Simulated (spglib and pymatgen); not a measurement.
Film: CaInPd, Pnma (No. 62), a = 7.3100 Å, b = 4.4203 Å, c = 8.4304 Å, α = β = γ = 90.00°.

Substrate: Pt, Fm-3m (No. 225), a = b = c = 3.9432 Å, α = β = γ = 90.00°; face (111).

Task: How well do low-index faces of CaInPd match Pt (111)? Give a small common cell within about 3 % in length and 1 % in angle.

Result: This is not unique; one that fits is lattice matching after Zur and McGill, cells up to 250 Å², about 3 % in length and 1 % in angle, strain as put on the film; geometry alone, chemistry at the interface ignored.

```csv
film face,film meshes,substrate meshes,area (Å²),side 1 (Å),side 2 (Å),angle (°),strain 1 (%),strain 2 (%)
(100),none,–,–,–,–,–,–,–
(010),2,18,121.2,8.36,14.49,90.0,-0.8,-0.9
(001),5,24,161.6,8.36,19.52,81.8,-2.1,+2.0
(110),none,–,–,–,–,–,–,–
```

Pt: Coordinates from mp-126 of the Materials Project (computed, not measured).

Coordinates from mp-620571 of the Materials Project (computed, not measured). By spglib and pymatgen, symprec 0.01 Å.
